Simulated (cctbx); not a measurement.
**Occupancies in DyVPd**

Cell a = 7.1380 Å, b = 7.1380 Å, c = 3.4000 Å, α = 90.00°, β = 90.00°, γ = 120.00°; space group P-62m (no. 189); nominal formula DyVPd.

Simulated single-crystal data (cctbx): synchrotron X-rays, λ = 0.4959 Å, to d = 0.6 Å, 70 % of the full sphere, strongest reflection 70000 counts, noise from counting, a 6 % proportional error and a noise floor of 8 counts (s.d.); no absorption, and some extinction, which the refinements don't model.

With every site full:

```text
Rint 0.045, 305 unique reflections to 0.60 A
cycle     R1     wR2    GooF  max shift (A)
   1  0.1045  0.2304   8.349   0.00157
   2  0.0138  0.0370   1.342   0.00000
final R1 0.0138 wR2 0.0370 GooF 1.342  parameters 12  data/parameter 25.4
atom        x        y        z      Ueq    occ   su(xyz)  su(Uiso or U11)
Dy1    0.00000  0.58828  0.50000   0.0122  1.000  0.00004  0.0001
Pd1    0.66667  0.33333  0.00000   0.0115  1.000  0.00000  0.0001
Pd2    0.00000  0.00000  0.50000   0.0132  1.000  0.00000  0.0002
V2     0.00000  0.24162  0.00000   0.0118  1.000  0.00015  0.0004
difference map: max 0.83 min -1.55 rms 0.24
Q1    0.0000  0.2093  0.0896    6    0.83  0.38 A from V2
Q2    0.1906  0.7970  0.1294   12    0.71  1.38 A from V2
Q3    0.1873  0.8054  0.5000    6    0.71  1.45 A from Dy1
Q4    0.0000  0.4292  0.1993    6    0.68  1.50 A from V2
Q5    0.1971  0.6026  0.4098   12    0.55  1.39 A from Dy1
Q6    0.3333  0.6667  0.0000    2    0.54  0.00 A from Pd1
```

With the occupancies of the suspect sites free, each still typed as its main element:

```text
Rint 0.045, 305 unique reflections to 0.60 A
cycle     R1     wR2    GooF  max shift (A)
   1  0.0173  0.0499   1.813   0.00034
   6  0.0124  0.0277   1.007   0.00001
final R1 0.0124 wR2 0.0277 GooF 1.006  parameters 14  data/parameter 21.8
atom        x        y        z      Ueq    occ   su(xyz)  su(Uiso or U11)
Dy1    0.00000  0.58831  0.50000   0.0124  1.000  0.00003  0.0001
Pd1    0.66667  0.33333  0.00000   0.0116  1.000  0.00000  0.0001
Pd2    0.00000  0.00000  0.50000   0.0118  0.946  0.00000  0.0002
V2     0.00000  0.24152  0.00000   0.0129  1.035  0.00011  0.0003
su of occupancy Pd2: 0.005
su of occupancy V2: 0.006
difference map: max 0.67 min -0.86 rms 0.22
Q1    0.0000  0.4321  0.1807    6    0.71  1.49 A from V2
Q2    0.1838  0.3663  0.5000    6    0.64  1.49 A from Dy1
Q3    0.0849  0.7869  0.0000    6    0.64  1.36 A from V2
Q4    0.0000  0.4063  0.3522    6    0.63  1.39 A from Dy1
Q5    0.2018  0.3902  0.1356   12    0.61  1.37 A from V2
Q6    0.1134  0.4341  0.5000    6    0.61  1.66 A from Dy1
```

**Question.** What is the disorder?

X-rays count electrons. Pd2 refines to 0.946(0.005), or 43.5 electrons; the site truly holds 0.9 Pd and 0.1 V, 43.7 electrons, which is 0.950 of Pd; V2 refines to 1.035(0.006), or 23.8 electrons; the site truly holds 0.9667 V and 0.0333 Pd, 23.8 electrons, which is 1.033 of V. A value under 1 can't tell vacancies from a lighter guest, and one over 1 needs a heavier guest; chemistry or a second radiation must settle which. Occupancy correlates with U and the scale, and the two elements' form factors differ in shape, so the match is approximate.

Freeing them takes R1 from 0.0138 to 0.0124 and GooF from 1.34 to 1.01.

This is a model crystal, built by substitution and not relaxed, with assumed displacement parameters.

Measured cost of the runs behind these results (cctbx, DyVPd), all on 1 thread of Arm Neoverse V2, shared host:

| run | wall time |
| --- | --- |
| refinement (altered settings) | 0.37 s |
| refinement | 0.58 s |

[Middle refinement cycles are left out of these outputs.]

[Logs are printed without paths, hosts, clocks, repeated set-up lines and the standing remarks that a program may print on its own settings, such as how far it seeks lower states.]
